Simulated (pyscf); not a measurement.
Single points on ωB97X-D3(BJ)/def2-SVP structures (PySCF, gas phase). MP2 and CC: frozen core, UHF for open shells. ΔMP2 is the change of the MP2 total energy from the triple- to the quadruple-zeta basis.

### Question
How much does it cost (ΔH, 298 K, CCSD(T)/def2-TZVPP + ΔMP2(QZVPP)) to split H₂N–Al(OH)–Cl (SMILES [NH2][Al]([OH])[Cl]) at its Al–N bond into NH₂• + [HO–Al–Cl]•?

### Answer
Al–N to NH₂• + [HO–Al–Cl]•: 108.0 kcal/mol. The radicals are drawn with the spin at the cut bond; how far it spreads was not checked. Other isomers of [HO–Al–Cl]• were not searched in full and may lie lower. The CCSD(T) − MP2 part came from the unnamed code, without density fitting, on the same reference.
